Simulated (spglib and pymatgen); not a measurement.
**Rb$_{3}$Au$_{3}$Cl$_{8}$: a form to analyse**

This cell was written in a non-standard basis with a shifted origin.

```xyz
28
Lattice="6.1572 11.1344 -13.5240 -12.5537 -10.9702 10.4683 6.8403 15.0155 -7.6291" Properties=species:S:1:pos:R:3 pbc="T T T"
Au    -9.2800    -5.7809     5.5463
Au    -5.8415     1.7139     1.7227
Au    -1.6840     3.8904    -3.0301
Au     1.7361    11.3982    -6.8446
Au     5.9119    13.5617   -11.6065
Au     9.3138    21.0824   -15.4119
Cl    -7.0304    -5.3571     5.3628
Cl     3.9469    11.8193    -7.4723
Cl    -4.4495     3.0771    -1.6214
Cl    -0.7280     3.4328    -0.9528
Cl    -2.6400     4.3481    -5.1075
Cl     1.0635    11.6552    -9.0628
Cl     5.4903    16.6830   -11.2961
Cl    -2.0180     6.1134    -2.3932
Cl     6.6273    14.7608    -7.7690
Cl     2.2764     8.2442    -7.0788
Cl    -0.4746    10.9770    -6.2170
Cl     2.4088    11.1412    -4.6265
Cl     3.6623    13.1379   -11.4231
Cl     9.3987    19.0057   -16.3886
Cl    -5.6444    -0.4634     1.0185
Cl     1.0815     4.7037    -4.4388
Rb    -3.2992     0.0694    -1.1700
Rb    -3.7909     5.3765     0.6588
Rb     3.8453     9.9104   -10.5347
Rb    -7.2134    -2.1296     4.4744
Rb     7.2632    17.4198   -14.3481
Rb    -0.0688     7.7114    -4.8902
```

Task: Determine the space group and list the independent atoms.

Result: Monoclinic, point group 2/m, Pearson symbol mS56; the primitive cell holds 28 atoms. Sites, in one of the equivalent choices of origin:

Space group C2/c (No. 15); a = 12.0020 Å, b = 7.5544 Å, c = 18.1785 Å, α = 90.00°, β = 99.48°, γ = 90.00°

```tsv
atom	site	symmetry	x	y	z
Rb	4e	2	0.0000	0.0166	0.7500
Rb	8f	1	0.1843	0.4998	0.0813
Au	4a	-1	0.0000	0.0000	0.0000
Au	8f	1	0.1114	0.4984	0.3068
Cl	8f	1	0.2934	0.2027	0.2529
Cl	8f	1	0.0388	0.2893	0.3775
Cl	8f	1	0.4376	0.2773	0.0726
Cl	8f	1	0.1814	0.0248	0.5687
```

The structure is the DFT-relaxed one (GGA, GGA+U or r2SCAN) of Materials Project entry mp-27301. Worked out with spglib and pymatgen to 0.01 Å.
